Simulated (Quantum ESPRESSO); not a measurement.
Cs₂RbInF₆, space group Fm-3m (No. 225):

```xyz
10
Lattice="0.0000 4.8193 4.8193 4.8193 0.0000 4.8193 4.8193 4.8193 0.0000" Properties=species:S:1:pos:R:3 pbc="T T T"
Cs     7.2289     7.2289     7.2289
Cs     2.4096     2.4096     2.4096
Rb     4.8193     4.8193     4.8193
In     0.0000     0.0000     0.0000
F      2.1150     4.8193     4.8193
F      7.5235     4.8193     4.8193
F      4.8193     2.1150     4.8193
F      4.8193     7.5235     4.8193
F      4.8193     4.8193     2.1150
F      4.8193     4.8193     7.5235
```
The geometry is a computed Materials Project entry, not a measured one. It is Cs2RbInF6 in Fm-3m; whether this form has been observed was not checked. Stability against distortions was not tested.

| site | Wyckoff letter | site symmetry |
|---|---|---|
| Cs | c | -43m |
| Rb | b | m-3m |
| In | a | m-3m |
| F | e | 4mm |

Cores are frozen. Against all-electron runs on small test molecules, this scheme's |Vzz| missed by −6 to +4 % (−29 % in KF) on F.

Problem. Where does symmetry force the field gradient to vanish or to be axial, and what does PBE PAW (JTH datasets; density from pw.x of a modified build of Quantum ESPRESSO, gradients reconstructed from it by a script) give?

Solution. 
```json
[
 {"site": "Cs", "by symmetry": "vanishes (cubic site)", "Vzz (a.u.)": "0", "η_Q": "–"},
 {"site": "Rb", "by symmetry": "vanishes (cubic site)", "Vzz (a.u.)": "0", "η_Q": "–"},
 {"site": "In", "by symmetry": "vanishes (cubic site)", "Vzz (a.u.)": "0", "η_Q": "–"},
 {"site": "F", "by symmetry": "axial, η = 0 (an axis of order 3 or more)", "Vzz (a.u.)": "0.753", "η_Q": "0.00"}
]
```
